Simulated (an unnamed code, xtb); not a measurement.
Gas-phase reaction in SMILES: CO[SiH2]OC → C[Si](C)(O)O [dihydroxy(dimethyl)silane]
Structures are relaxed separately at B3LYP-D3(BJ)/def2-TZVP in the unnamed code, one conformer each, not searched for the lowest.

Quantity: isomerisation energy (electronic energy difference), in kcal/mol. Valence correlation only, unless marked. Spin-orbit coupling is left out. Non-relativistic unless marked X2C. CBS marks a two-point X^-3 extrapolation of the correlation energy; Hartree-Fock from the larger set. The bracket is a focal-point correction in the basis named.

| level | program | isomerisation energy (kcal/mol) |
|---|---|---|
| GFN2-xTB | xtb | 3.2 |
| PBE/def2-TZVPD | unnamed code | (withheld) |
| BLYP-D3(BJ)/def2-TZVPD | unnamed code + dftd3 | (withheld) |
| B3LYP-D3(BJ)/def2-TZVPD | unnamed code + dftd3 | -45.1 |
| PBE0-D3(BJ)/def2-TZVP | unnamed code + dftd3 | -48.0 |
| PBE0-D4/def2-TZVP | unnamed code + dftd4 | -48.0 |
| BHLYP/def2-TZVPD | unnamed code | (withheld) |
| B2PLYP-D4/def2-TZVPD | unnamed code + dftd4 | -46.3 |
| RPA@PBE/cc-pV(Q+d)Z | unnamed code | (withheld) |
| SCS-MP2/cc-pV(T+d)Z | unnamed code | -47.0 |
| SCS-MP2/cc-pVTZ | unnamed code | -46.8 |
| SCS-MP2/cc-pwCVTZ | unnamed code | -46.9 |
| CCSD/6-31G | unnamed code | -47.3 |
| X2C-CCSD(T)/cc-pVTZ-DK | unnamed code | -48.2 |
| RI-MP2/CBS(cc-pV(T+d)Z,cc-pV(Q+d)Z)+[CCSD(T)-MP2]/cc-pV(T+d)Z | unnamed code | -50.1 |

Q: Fill in the missing entries.

A: 
- PBE/def2-TZVPD, isomerisation energy (kcal/mol): -47.2
- BLYP-D3(BJ)/def2-TZVPD, isomerisation energy (kcal/mol): -44.0
- BHLYP/def2-TZVPD, isomerisation energy (kcal/mol): -44.4
- RPA@PBE/cc-pV(Q+d)Z, isomerisation energy (kcal/mol): -45.4
